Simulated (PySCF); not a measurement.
A structure optimised at PBE-D3(BJ)/def2-SVP, used in a PySCF frequency run:

```
N
C 1 1.4489
H 2 1.1102 1 110.92
H 2 1.1164 3 106.96 1 -120.06
H 2 1.1229 3 107.55 4 -113.92
C 1 1.4489 2 113.11 3 -177.36
H 6 1.1102 1 110.92 2 177.36
H 6 1.1164 7 106.96 1 120.06
H 6 1.1229 7 107.55 8 113.92
Sn 1 2.0731 2 117.42 3 40.87
H 10 1.7264 1 105.10 2 -169.61
H 10 1.7264 11 112.88 7 -136.86
H 10 1.7438 11 110.08 12 -123.44
```
Charge 0, spin multiplicity 1.

### Question
Write its SMILES, formula and point group.

### Answer
C[N](C)[SnH3], C₂H₉NSn, Cs

### Question
What are its rotational constants (standard atomic weights)?

### Answer
7.9761, 2.1565, 1.8004 GHz
